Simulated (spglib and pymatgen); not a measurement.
A powder of Ti₆Si₇Ni₁₆ is cubic.

Simulated powder pattern, Cu Kα, λ = 1.54184 Å (kinematic, ideal powder, no thermal factors, no anomalous dispersion; the 18 strongest lines at most, above 1 %, up to 2θ = 90°):

```json
[
 {"2θ (°)": "13.83", "I/Imax (%)": "11"},
 {"2θ (°)": "15.98", "I/Imax (%)": "13"},
 {"2θ (°)": "32.29", "I/Imax (%)": "18"},
 {"2θ (°)": "36.23", "I/Imax (%)": "4.8"},
 {"2θ (°)": "39.82", "I/Imax (%)": "15"},
 {"2θ (°)": "42.35", "I/Imax (%)": "85"},
 {"2θ (°)": "46.32", "I/Imax (%)": "100"},
 {"2θ (°)": "48.57", "I/Imax (%)": "32"},
 {"2θ (°)": "49.31", "I/Imax (%)": "14"},
 {"2θ (°)": "52.17", "I/Imax (%)": "9.4"},
 {"2θ (°)": "54.24", "I/Imax (%)": "14"},
 {"2θ (°)": "64.55", "I/Imax (%)": "6.9"},
 {"2θ (°)": "72.30", "I/Imax (%)": "15"},
 {"2θ (°)": "74.03", "I/Imax (%)": "10"},
 {"2θ (°)": "78.60", "I/Imax (%)": "13"},
 {"2θ (°)": "83.08", "I/Imax (%)": "12"},
 {"2θ (°)": "85.87", "I/Imax (%)": "11"},
 {"2θ (°)": "87.53", "I/Imax (%)": "20"}
]
```

Task: Assign Miller indices and find the cell.

Result: With 1/d² = (h² + k² + l²)/a², the values of sin²θ stand in the ratios 3 : 4 : 16 : 20 : 24 : 27 : 32 : 35 : 36 : 40 : 43 : 59 : 72 : 75 : 83 : 91 : 96 : 99. Centring F, a = 11.0893 Å, b = 11.0893 Å, c = 11.0893 Å, α = 90.00°, β = 90.00°, γ = 90.00°. Lines: 13.83° (111), 15.98° (200), 32.29° (400), 36.23° (420), 39.82° (422), 42.35° (511)+(333), 46.32° (440), 48.57° (531), 49.31° (600)+(442), 52.17° (620), 54.24° (533), 64.55° (731)+(553), 72.30° (660)+(822), 74.03° (555)+(751), 78.60° (753)+(911), 83.08° (931), 85.87° (844), 87.53° (933)+(771). The structure behind the pattern has space group Fm-3m (No. 225); the lines alone need not fix it.

Structure: Materials Project mp-3337, relaxed with DFT. Worked out with spglib and pymatgen to 0.01 Å.
